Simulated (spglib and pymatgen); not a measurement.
```cif
data_K8Mo4O12S4
_chemical_formula_sum 'K8 Mo4 S4 O12'
_space_group_name_H-M_alt 'C2/m'
_space_group_IT_number 12
_space_group_name_Hall '-C 2y'
_cell_length_a 13.06216
_cell_length_b 6.24522
_cell_length_c 7.86555
_cell_angle_alpha 90.000
_cell_angle_beta 109.767
_cell_angle_gamma 90.000
loop_
_atom_site_label
_atom_site_type_symbol
_atom_site_symmetry_multiplicity
_atom_site_Wyckoff_symbol
_atom_site_fract_x
_atom_site_fract_y
_atom_site_fract_z
_atom_site_occupancy
K1 K 4 i 0.49223 0.00000 0.20542 1
K2 K 4 i 0.17375 0.00000 0.72977 1
Mo1 Mo 4 i 0.15054 0.00000 0.20845 1
S1 S 4 i 0.32115 0.00000 0.41247 1
O1 O 4 i 0.05225 0.00000 0.32025 1
O2 O 8 j 0.13380 0.23594 0.07207 1
```

Task: Which lines does a powder of this crystal give with Fe Kα radiation (λ = 1.93735 Å)?

Result: Simulated powder pattern, Fe Kα, λ = 1.93735 Å (kinematic, ideal powder, no thermal factors, no anomalous dispersion; the 30 strongest lines at most, above 1 %, up to 2θ = 90°):

| 2θ (°) | d (Å) | I/Imax (%) | hkl |
|---|---|---|---|
| 15.04 | 7.402 | 10 | (001) |
| 19.27 | 5.787 | 55 | (-2 0 1) |
| 20.04 | 5.568 | 24 | (110) |
| 23.20 | 4.818 | 61 | (-1 1 1) |
| 26.97 | 4.154 | 25 | (111) |
| 29.64 | 3.787 | 25 | (-2 0 2) |
| 30.35 | 3.701 | 53 | (002) |
| 32.85 | 3.426 | 88 | (310) |
| 36.14 | 3.123 | 73 | (020) |
| 36.75 | 3.073 | 14 | (400) |
| 38.11 | 2.967 | 100 | (-3 1 2) |
| 39.24 | 2.885 | 14 | (112) |
| 40.18 | 2.820 | 36 | (311) |
| 40.75 | 2.782 | 13 | (202) |
| 47.89 | 2.387 | 51 | (022) |
| 51.73 | 2.221 | 29 | (312) |
| 54.32 | 2.122 | 17 | (-6 0 2) |
| 56.43 | 2.049 | 19 | (600) |
| 62.65 | 1.863 | 12 | (-3 1 4) |
| 62.92 | 1.856 | 12 | (330) |
| 66.03 | 1.778 | 11 | (313) |
| 66.30 | 1.771 | 19 | (-3 3 2) |
| 66.99 | 1.755 | 11 | (-6 2 2) |
| 68.14 | 1.729 | 12 | (-5 1 4) |
| 68.87 | 1.713 | 16 | (620) |
| 68.89 | 1.713 | 11 | (422) |
| 70.39 | 1.681 | 10 | (114) |
| 76.69 | 1.561 | 13 | (040) |
| 81.53 | 1.483 | 11 | (-6 2 4) |
| 86.56 | 1.413 | 12 | (-9 1 2) |

The structure is the DFT-relaxed one (GGA, GGA+U or r2SCAN) of Materials Project entry mp-1104220. Worked out with spglib and pymatgen to 0.01 Å.
